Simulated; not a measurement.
# Screened interactions in NbI2 (1T sheet), part 2 of 3

Wanted: the parameters of a Hubbard-Kanamori model for NbI2 (1T sheet).

Non-magnetic PBE, then constrained RPA, plane waves, PAW.

So far. Step 3 (Constrained RPA: Nb t2g, bands v2 to c1, 6×6×1 mesh …): On the Nb t2g shell, screening brings the on-site interaction from 8.8 eV down to U = 2.35 eV.

**4. Constrained RPA: Nb d, bands v2 to c3, 6×6×1 mesh, medium accuracy**

Level of this step: constrained RPA on PBE, plane waves, PAW.

input.yaml

```yaml
crystal:
  lattice:
    - [0.0, 2.60535956, 2.60535956]
    - [2.60535956, -2.60535956, 0.0]
    - [17.79295725, 17.79295725, -17.79295725]
  atoms:
    - { symbol: Nb, position: [0.0, 0.0, 0.3165189061] }
    - { symbol: I, position: [0.3333333333, 0.6666666667, 0.3789398227] }
    - { symbol: I, position: [0.6666666667, 0.3333333333, 0.2540979895] }
  periodic: [true, true, false]
kpoints:
  mp_grid: { grid: [6, 6, 1] }
hamiltonian:
  xc: pbe
scf:
  occupations: { method: gaussian, width: 0.08 }
  n_extra_bands: 19
  max_iter: 150
  lower_state_search: "off"
output:
  crpa:
    kmesh: [6, 6, 1]
    target_bands: [v2, c3]
    projections: [{ species: Nb, l: d, shell: 4 }]
  local_orbitals:
    kmesh: [12, 12, 1]
    orbitals: [{ species: Nb, l: d, shell: 4 }]
    window: { bands: [v2, c3] }
    seedname: lo
```

Started as:

```sh
$ dft run input.yaml --threads 8 --pin off --max-ram 14745MiB --backend cpu --events-out ev --progress --plain --runs-dir out
```

Numbers of over 12 decimals in the logs are rounded to 6 here.

What it wrote:

```text
[...]
Crystal: 3 atoms, lattice volume = 362.330 Å³
Basis set: ecut = 420 eV, 7075 PW (Γ)
Bands: 43, of which v1, the nominal top of the filled ones, is band 24 counted from 1 (23 counted from 0)
Symmetry: 12 space group operations
[...]
k-points: 7 of 36
[...]
SCF iter   1: F=—  HF=-19578.623197 eV  |F-HF|=—  |Δ(HF+E_count)|=         —  Δρ=1.65e-3  dr2=7.54e-3  ethr=1.77e-3  ⟨swp⟩=12.3  Hψ=2105  notcnv=0  defer=55
[...]
SCF iter   7: F=-19578.629018 eV  HF=-19578.629018 eV  |F-HF|=6.94e-8  |Δ(HF+E_count)|=   7.11e-7  Δρ=3.03e-6  dr2=3.74e-8  ethr=2.13e-10  ⟨swp⟩=20.7  Hψ=2739  notcnv=0
SCF 1 converged in 7 iterations: F = -19578.629018 eV  dr2 = 3.74e-8
[...]
cRPA screening: q 1/36
cRPA screening: q 2/36
cRPA screening: q 8/36 (q-point 3)
cRPA screening: q 14/36 (q-point 4)
cRPA screening: q 17/36 (q-point 8)
cRPA screening: q 23/36 (q-point 9)
cRPA screening: q 35/36 (q-point 15)
SCF converged after 7 iterations
Free energy (F): -19578.629018 eV
[...]
Internal energy: -19578.619242 eV  (E = F + TS)
E sigma→0 (E₀):  -19578.624130 eV
Entropy (-TS):   -0.009776 eV (-3.259 meV/atom)
Fermi energy:    -3.446071 eV
[...]
--- Band table (eV; the first three rows and the last of 7) ---
  k-point 0: bands = [... 20 lower, -5.2444, -5.2444, -4.7933, -3.9886, -3.9886, -1.9850, -1.9850, -1.0571, ... 15 higher]
  k-point 1: bands = [... 20 lower, -6.8930, -5.8628, -4.6786, -3.8071, -3.4332, -2.4907, -2.0116, -0.4234, ... 15 higher]
  k-point 2: bands = [... 20 lower, -7.2510, -6.3578, -5.1568, -3.1353, -2.7971, -1.8925, -1.8582, -0.0948, ... 15 higher]
  k-point 6: bands = [... 20 lower, -8.0334, -8.0334, -3.5139, -3.5139, -2.8741, -1.7147, -1.7147, -0.0430, ... 15 higher]
  the weakly bound empty levels are not read free of the cell's end (no_gap_told)
[...]
χ-basis size per q: N_G = 1270..1355
[...]
Site 0, 4D, 5 of 5 d orbitals (Wannier functions 1, 2, 3, 4, 5; wannier90's mr 1, 2, 3, 4, 5):
      screened: U = 2.9819 eV, U' = 2.4975 eV, J = 0.2200 eV
      screened d-shell averages: U_bar = F0 = 2.5943 eV, J_bar = 0.3168 eV
      screened, to within: U = 9.5e-3 eV, U' = 9.5e-3 eV, J = 4.8e-4 eV
      screened d-shell averages, to within: U_bar = 8.6e-3 eV, J_bar = 6.9e-4 eV
      bare: V = 9.4560 eV, V' = 8.7508 eV, J = 0.3074 eV
      bare d-shell averages: V_bar = F0 = 8.8918 eV, J_bar = 0.4485 eV
[...]
```

Run time: 2.3 min. Hardware: 8 threads of Intel Xeon Platinum 8375C at 2.90GHz (Ice Lake), shared host; peak memory 3.3 GiB.

Numbers from this step:

```
U                                                 : 2.982 eV
U prime (inter-orbital)                           : 2.497 eV
J                                                 : 0.2200 eV
bare V                                            : 9.456 eV
bare J                                            : 0.3074 eV
stated bound on U                                 : 0.009427 eV
U over bare V                                     : 0.3153
electrons in the window                           : 3.000
head of the constrained inverse dielectric matrix : 0.6341
least eigenvalue of the projection's overlap      : 0.3904
target functions                                  : 5
bands in the sums                                 : 54
r.m.s. miss of the model bands                    : 0.003555 eV
width of the target bands                         : 4.249 eV
weight of the projected orbitals in the window    : 0.7389
```

On the Nb d shell, screening brings the on-site interaction from 9.5 eV down to U = 2.98 eV.

Kanamori averages over each shell's functions. Crpa shells, by row:

```csv
site,element,shell,orbitals,U (eV),U' (eV),J (eV),bare V (eV),bare V' (eV),bare J (eV),bound on U (eV)
1,Nb,4D,5,2.982,2.497,0.22,9.456,8.751,0.3074,0.009427
```

Density-density elements U_iijj, eV. U matrix, by row:

```csv
orbital,Nb1 dz2,Nb1 dxz,Nb1 dyz,Nb1 dx2-y2,Nb1 dxy
Nb1 dz2,2.754,2.546,2.546,2.27,2.381
Nb1 dxz,2.546,3.134,2.587,2.436,2.587
Nb1 dyz,2.546,2.587,3.134,2.436,2.587
Nb1 dx2-y2,2.27,2.436,2.436,2.754,2.601
Nb1 dxy,2.381,2.587,2.587,2.601,3.134
```

Exchange elements U_ijji, eV. J matrix, by row:

```
   orbital  Nb1 dz2  Nb1 dxz  Nb1 dyz  Nb1 dx2-y2  Nb1 dxy
   Nb1 dz2        -    0.175    0.175       0.242    0.241
   Nb1 dxz    0.175        -    0.259       0.219    0.259
   Nb1 dyz    0.175    0.259        -       0.219    0.259
Nb1 dx2-y2    0.242    0.219    0.219           -    0.153
   Nb1 dxy    0.241    0.259    0.259       0.153        -
```

Projected local orbitals of the target window. Electronic bands along the path, in eV, zero at the Fermi level; # counts the bands kept:

```csv
point,#1,#2,#3,#4,#5
Γ,-1.35,-0.54,-0.54,1.46,1.46
halfway,-1.44,-0.12,0.34,1.12,1.50
M,-1.97,1.01,1.04,1.67,2.28
halfway,-1.10,0.66,0.92,1.26,2.18
K,-0.07,-0.07,0.57,1.73,1.73
halfway,-0.84,-0.58,0.65,1.02,1.62
Γ,-1.35,-0.54,-0.54,1.46,1.46
```

The same for Kohn-Sham, solved directly:

```
point     #1     #2     #3    #4    #5
    Γ  -1.35  -0.54  -0.54  1.46  1.46
    M  -1.97   1.01   1.04  1.67  2.28
    K  -0.07  -0.07   0.57  1.73  1.73
    Γ  -1.35  -0.54  -0.54  1.46  1.46
```

The first set of electronic bands as a text plot (rows in eV, shown from -2.0 to 1.3 only):

```
    1.2 |                          *           ***       **
    1.1 |   **    **      ******                  ***********
    0.9 |     ****      ****   *****         *****
    0.8 |                         * **     **     **
    0.7 |             ****         *  ***           **
    0.5 |           **              *    **
    0.4 |         **  **             *
    0.3 |                             **              ***
    0.1 |       **  **                  *
    0.0 |     **                         ****            **
   -0.2 |         **                         **
   -0.3 |   **  **                      *  **              **
   -0.4 | ******                      **     *****       *******
   -0.6 |***                                   **********    ****
   -0.7 |                            *            **
   -0.8 |                           *               **
   -1.0 |                                             ***
   -1.1 |                          *                     **
   -1.2 | ********                                         *****
   -1.4 |*                        *                             *
   -1.5 |         **            **
   -1.6 |           **
   -1.8 |             **       *
   -1.9 |               *******
         Γ                   M           K                      Γ
```

Onsite levels, by row:

| orbital | level less Fermi level (eV) |
| --- | --- |
| Nb1 dz2 | 1.485 |
| Nb1 dxz | -0.1144 |
| Nb1 dyz | -0.1144 |
| Nb1 dx2-y2 | 1.485 |
| Nb1 dxy | -0.1144 |

Largest distinct elements between sites. Hoppings, by row:

```csv
from,to,cell,distance (Å),t (eV)
Nb1 dxz,Nb1 dxz,1 1 0,3.685,-0.5792
Nb1 dx2-y2,Nb1 dx2-y2,0 -1 0,3.685,-0.175
Nb1 dxy,Nb1 dxy,-1 -1 0,3.685,0.1345
Nb1 dx2-y2,Nb1 dx2-y2,0 2 0,7.369,0.1341
Nb1 dz2,Nb1 dz2,1 0 0,3.685,-0.1259
Nb1 dz2,Nb1 dxy,2 1 0,6.382,0.1032
Nb1 dyz,Nb1 dx2-y2,1 2 0,6.382,-0.0893
Nb1 dz2,Nb1 dz2,-2 0 0,7.369,0.0884
Nb1 dx2-y2,Nb1 dz2,-1 -1 0,3.685,0.085
Nb1 dx2-y2,Nb1 dz2,-2 -2 0,7.369,-0.0792
Nb1 dxz,Nb1 dyz,0 -1 0,3.685,-0.0666
Nb1 dz2,Nb1 dxy,0 -2 0,7.369,0.0592
```

**5. Constrained RPA: Nb t2g + anion p, bands v8 to c1, 6×6×1 mesh, medium accuracy**

input.yaml, the sections that differ from step 4:

```yaml
output:
  crpa:
    kmesh: [6, 6, 1]
    target_bands: [v8, c1]
    projections:
      - { species: Nb, l: d, shell: 4, orbitals: [dxz, dyz, dxy] }
      - { species: I, l: p, shell: 5 }
  local_orbitals:
    kmesh: [12, 12, 1]
    orbitals:
      - { species: Nb, l: d, shell: 4, orbitals: [dxz, dyz, dxy] }
      - { species: I, l: p, shell: 5 }
    window: { bands: [v8, c1] }
    seedname: lo
# crystal, kpoints, hamiltonian, scf: as in step 4
```

What it wrote:

```text
[...]
Crystal: 3 atoms, lattice volume = 362.330 Å³
Basis set: ecut = 420 eV, 7075 PW (Γ)
Bands: 43, of which v1, the nominal top of the filled ones, is band 24 counted from 1 (23 counted from 0)
Symmetry: 12 space group operations
[...]
k-points: 7 of 36
[...]
SCF iter   1: F=—  HF=-19578.623197 eV  |F-HF|=—  |Δ(HF+E_count)|=         —  Δρ=1.65e-3  dr2=7.54e-3  ethr=1.77e-3  ⟨swp⟩=12.3  Hψ=2105  notcnv=0  defer=55
[...]
SCF iter   7: F=-19578.629018 eV  HF=-19578.629018 eV  |F-HF|=6.94e-8  |Δ(HF+E_count)|=   7.11e-7  Δρ=3.03e-6  dr2=3.74e-8  ethr=2.13e-10  ⟨swp⟩=20.7  Hψ=2739  notcnv=0
SCF 1 converged in 7 iterations: F = -19578.629018 eV  dr2 = 3.74e-8
[...]
cRPA screening: q 1/36
cRPA screening: q 2/36
cRPA screening: q 6/36 (q-point 3)
cRPA screening: q 10/36 (q-point 4)
cRPA screening: q 12/36 (q-point 8)
cRPA screening: q 14/36 (q-point 9)
cRPA screening: q 18/36 (q-point 10)
cRPA screening: q 22/36 (q-point 11)
cRPA screening: q 26/36 (q-point 12)
cRPA screening: q 28/36 (q-point 15)
cRPA screening: q 30/36 (q-point 16)
cRPA screening: q 34/36 (q-point 17)
cRPA screening: q 36/36 (q-point 22)
SCF converged after 7 iterations
Free energy (F): -19578.629018 eV
[...]
Internal energy: -19578.619242 eV  (E = F + TS)
E sigma→0 (E₀):  -19578.624130 eV
Entropy (-TS):   -0.009776 eV (-3.259 meV/atom)
Fermi energy:    -3.446071 eV
[...]
--- Band table (eV; the first three rows and the last of 7) ---
  k-point 0: bands = [... 20 lower, -5.2444, -5.2444, -4.7933, -3.9886, -3.9886, -1.9850, -1.9850, -1.0571, ... 15 higher]
  k-point 1: bands = [... 20 lower, -6.8930, -5.8628, -4.6786, -3.8071, -3.4332, -2.4907, -2.0116, -0.4234, ... 15 higher]
  k-point 2: bands = [... 20 lower, -7.2510, -6.3578, -5.1568, -3.1353, -2.7971, -1.8925, -1.8582, -0.0948, ... 15 higher]
  k-point 6: bands = [... 20 lower, -8.0334, -8.0334, -3.5139, -3.5139, -2.8741, -1.7147, -1.7147, -0.0430, ... 15 higher]
  the weakly bound empty levels are not read free of the cell's end (no_gap_told)
[...]
χ-basis size per q: N_G = 1270..1355
[...]
Each shell's averages of U are screened by what lies outside the whole window alone: parameters of one model of all the shells.
    Site 0, 4D, 3 of 5 d orbitals (Wannier functions 1, 2, 3; wannier90's mr 2, 3, 5):
      screened: U = 2.8437 eV, U' = 2.2908 eV, J = 0.2534 eV
      screened, to within: U = 7.7e-3 eV, U' = 7.7e-3 eV, J = 4.0e-4 eV
      bare: V = 10.2059 eV, V' = 9.4103 eV, J = 0.3755 eV
    Site 1, 5P, 3 of 3 p orbitals (Wannier functions 4, 5, 6; wannier90's mr 1, 2, 3):
      screened: U = 3.7670 eV, U' = 2.9952 eV, J = 0.3031 eV
      screened, to within: U = 1.1e-2 eV, U' = 1.1e-2 eV, J = 1.1e-3 eV
      bare: V = 10.0616 eV, V' = 8.7297 eV, J = 0.5107 eV
    Site 2, 5P, 3 of 3 p orbitals (Wannier functions 7, 8, 9; wannier90's mr 1, 2, 3):
      screened: U = 3.7670 eV, U' = 2.9952 eV, J = 0.3031 eV
      screened, to within: U = 1.1e-2 eV, U' = 1.1e-2 eV, J = 1.1e-3 eV
      bare: V = 10.0616 eV, V' = 8.7297 eV, J = 0.5107 eV
[...]
```

Wall time 4.4 min (8 threads); peak memory 3.4 GiB.

This step gave:

```yaml
u: 2.844 eV
u_prime_inter_orbital: 2.291 eV
j: 0.2534 eV
bare_v: 10.21 eV
bare_j: 0.3755 eV
stated_bound_on_u: 0.007648 eV
u_over_bare_v: 0.2786
electrons_in_the_window: 15.00
head_of_the_constrained_inverse_dielectric_matrix: 0.6056
least_eigenvalue_of_the_projection_s_overlap: 0.4380
target_functions: 9
bands_in_the_sums: 50
r_m_s_miss_of_the_model_bands: 0.009967 eV
width_of_the_target_bands: 7.982 eV
weight_of_the_projected_orbitals_in_the_window: 0.9542
```

On the Nb t2g shell, screening brings the on-site interaction from 10.2 eV down to U = 2.84 eV.

Kanamori averages over each shell's functions. Crpa shells, by row:

| site | element | shell | orbitals | U (eV) | U' (eV) | J (eV) | bare V (eV) | bare V' (eV) | bare J (eV) | bound on U (eV) |
| --- | --- | --- | --- | --- | --- | --- | --- | --- | --- | --- |
| 1 | Nb | 4D | 3 | 2.844 | 2.291 | 0.2534 | 10.21 | 9.41 | 0.3755 | 0.007648 |
| 2 | I | 5P | 3 | 3.767 | 2.995 | 0.3031 | 10.06 | 8.73 | 0.5107 | 0.01056 |
| 3 | I | 5P | 3 | 3.767 | 2.995 | 0.3031 | 10.06 | 8.73 | 0.5107 | 0.01056 |

Projected local orbitals of the target window. Electronic bands along the path, in eV, zero at the Fermi level; # counts the bands kept:

```
  point     #5     #6     #7     #8     #9
      Γ  -1.80  -1.80  -1.35  -0.54  -0.54
halfway  -3.60  -2.73  -1.44  -0.12   0.34
      M  -4.03  -3.05  -1.97   1.01   1.04
halfway  -4.40  -4.24  -1.10   0.66   0.92
      K  -4.59  -4.59  -0.07  -0.07   0.57
halfway  -3.78  -3.43  -0.84  -0.58   0.65
      Γ  -1.80  -1.80  -1.35  -0.54  -0.54
```

The same for Kohn-Sham, solved directly:

```
point     #5     #6     #7     #8     #9
    Γ  -1.80  -1.80  -1.35  -0.54  -0.54
    M  -4.03  -3.05  -1.97   1.01   1.04
    K  -4.59  -4.59  -0.07  -0.07   0.57
    Γ  -1.80  -1.80  -1.35  -0.54  -0.54
```

The first set of electronic bands as a text plot (rows in eV):

```
    0.9 |             ******************   *********
    0.5 |           ******         **   ***         **
    0.2 |       ******               ****             ***
   -0.1 |   ********                    *******          ****
   -0.5 |*******                      **   **********************
   -0.8 |                           **            ****
   -1.1 | ******                   *                  **********
   -1.5 |*      ****            ***                             *
   -1.8 |***        ******    **                             ****
   -2.1 | ****            ****                             *****
   -2.4 |     ****
   -2.8 |   **    ******                                 ****
   -3.1 |               *******                       ***
   -3.4 |***********           *                    *************
   -3.8 |       **  ****        **                *********
   -4.1 |       ******  ************           *******
   -4.4 |*****        ******   *********************  ***    ****
   -4.8 |     **  **            *********    *****       ****
   -5.1 |       ****************     **********   *******
   -5.4 |           **                **   **     ****
   -5.8 |         ******            ****************  ***
   -6.1 |     ****    **************  ************       **
   -6.4 |*****          **          **                     ******
   -6.8 |                 **********
         Γ                   M           K                      Γ
```

(Continued in part 3 of 3.)

[Paths, hosts, dates, memory and timing lines, banners, echoed tables and standing remarks are left out of the program output.]

[Logs are printed without paths, hosts, clocks, repeated set-up lines and the standing remarks that a program may print on its own settings, such as how far it seeks lower states.]

[Runs of the session that timed out or met a known fault of the program may be left out.]

[Hosts, paths, dates, database ids (printed as entryN), source tags and the programs' standing remarks are cut or masked in the printed files.]
